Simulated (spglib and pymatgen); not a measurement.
Film: ErInRh, P-62m (No. 189), a = b = 7.4238 Å, c = 3.8994 Å, α = β = 90.00°, γ = 120.00°.

Substrate: GaN, P6₃mc (No. 186), a = b = 3.1889 Å, c = 5.1924 Å, α = β = 90.00°, γ = 120.00°; face (001).

Q: Find a small coincidence cell for low-index faces of ErInRh on GaN (001), and its misfit.

A: This is not unique; one that fits is lattice matching after Zur and McGill, cells up to 250 Å², about 3 % in length and 1 % in angle, strain as put on the film; geometry alone, chemistry at the interface ignored.

```tsv
film face	film meshes	substrate meshes	area (Å²)	side 1 (Å)	side 2 (Å)	angle (°)	strain 1 (%)	strain 2 (%)
(001)	3	16	140.9	12.76	12.76	60.0	-0.8	-0.8
(100)	5	17	149.7	8.44	17.76	88.1	+0.6	+2.8
(110)	none	–	–	–	–	–	–	–
(101)	none	–	–	–	–	–	–	–
```

GaN: Structure: Materials Project mp-804, relaxed with DFT.

Coordinates from mp-3141 of the Materials Project (computed, not measured). Worked out with spglib and pymatgen to 0.01 Å.
